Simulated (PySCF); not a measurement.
Gas-phase reaction: 2 GeH₂ + H₂ → 2 GeH₃

Method: PySCF energies (xtb for GFN2) plus ideal-gas RRHO corrections (1 bar). † marks an energy on the PBE0/def2-TZVP geometry and frequencies; other levels use their own. MP2 freezes the core. Open shells (unrestricted): GeH₃ (multiplicity 2); the rest are closed-shell singlets. GFN2 has no spin-polarisation term. B3LYP is the form with VWN-RPA correlation. Ge: all electrons, no relativistic terms. GeH₂, GeH₃: computed as isolated molecules; such fragments, hydroxides, amides, oligomers or adducts are transient or little studied in the gas. MP2 isn't extrapolated to the basis-set limit; its ΔH°(298 K) is -111.0 kJ in def2-SVP and -99.7 kJ in def2-TZVPP. The harmonic model lacks anharmonicity and excited electronic states, which grow with temperature; levels with a mode under 35 cm⁻¹ are left out.

```json
[
 {"level": "B3LYP/def2-TZVP†", "ΔE electronic, kJ": "-62", "ΔH°(298 K), kJ": "-48", "ΔS°(298 K), J/K": "-112", "ΔG°(1800 K), kJ": "159"},
 {"level": "GFN2-xTB", "ΔE electronic, kJ": "117", "ΔH°(298 K), kJ": "129", "ΔS°(298 K), J/K": "-113", "ΔG°(1800 K), kJ": "335"},
 {"level": "M06-2X/def2-TZVP†", "ΔE electronic, kJ": "-93", "ΔH°(298 K), kJ": "-79", "ΔS°(298 K), J/K": "-112", "ΔG°(1800 K), kJ": "128"},
 {"level": "MP2/def2-SVP†", "ΔE electronic, kJ": "-125", "ΔH°(298 K), kJ": "-111", "ΔS°(298 K), J/K": "-112", "ΔG°(1800 K), kJ": "96"},
 {"level": "MP2/def2-TZVPP†", "ΔE electronic, kJ": "-114", "ΔH°(298 K), kJ": "-100", "ΔS°(298 K), J/K": "-112", "ΔG°(1800 K), kJ": "107"},
 {"level": "PBE/def2-SVP", "ΔE electronic, kJ": "-94", "ΔH°(298 K), kJ": "-81", "ΔS°(298 K), J/K": "-112", "ΔG°(1800 K), kJ": "125"},
 {"level": "PBE0/def2-TZVP", "ΔE electronic, kJ": "-105", "ΔH°(298 K), kJ": "-91", "ΔS°(298 K), J/K": "-112", "ΔG°(1800 K), kJ": "115"},
 {"level": "r2SCAN/def2-TZVP†", "ΔE electronic, kJ": "-124", "ΔH°(298 K), kJ": "-110", "ΔS°(298 K), J/K": "-112", "ΔG°(1800 K), kJ": "97"},
 {"level": "LDA/def2-TZVP†", "ΔE electronic, kJ": "-119", "ΔH°(298 K), kJ": "-105", "ΔS°(298 K), J/K": "-112", "ΔG°(1800 K), kJ": "102"},
 {"level": "ωB97M-V/def2-TZVP†", "ΔE electronic, kJ": "-73", "ΔH°(298 K), kJ": "-59", "ΔS°(298 K), J/K": "-112", "ΔG°(1800 K), kJ": "148"},
 {"level": "ωB97X-V/def2-TZVP†", "ΔE electronic, kJ": "-87", "ΔH°(298 K), kJ": "-73", "ΔS°(298 K), J/K": "-112", "ΔG°(1800 K), kJ": "134"}
]
```
ΔH° is lowest at MP2/def2-SVP† and highest at GFN2-xTB. No reference value is set beside these.
